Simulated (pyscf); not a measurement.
Optimised with ωB97X-D3(BJ)/def2-SVP in PySCF. MP2 and CC: frozen core, UHF for open shells. ΔMP2 is the change of the MP2 total energy from the triple- to the quadruple-zeta basis.

Problem. PBE/def2-TZVP puts the barrier of HO–SiH₂–Cl + H• → •H₂Si–Cl + H₂O (substitution at O; doublet surface; O–Si broken, H–O formed) at 22.4 kcal/mol and the reaction energy at +4.6 kcal/mol, from the separated reactants. What do B3LYP-D3(BJ)/def2-TZVP, PBE0-D3(BJ)/def2-TZVP, CCSD(T)/def2-TZVPP + ΔMP2(QZVPP) give on the same structures?

Solution. B3LYP-D3(BJ): ΔE‡ = 27.5 kcal/mol, ΔE = +5.5 kcal/mol; PBE0-D3(BJ): ΔE‡ = 27.3 kcal/mol, ΔE = +6.5 kcal/mol; CCSD(T): ΔE‡ = 32.5 kcal/mol, ΔE = +6.6 kcal/mol. PBE's barrier lies under all of them, by 4.9 to 10.0 kcal/mol. Its reaction energy lies under all of them, by 0.9 to 2.0 kcal/mol. Low barriers are usual for a GGA, whose delocalisation error favours stretched bonds. At the saddle there is also a short H–Si contact that neither side keeps. One saddle was located; it need not be the lowest between these sides. The angle at the attacked O is 56° (front-side attack). The CCSD(T) − MP2 part came from the unnamed code, without density fitting, on the same reference.
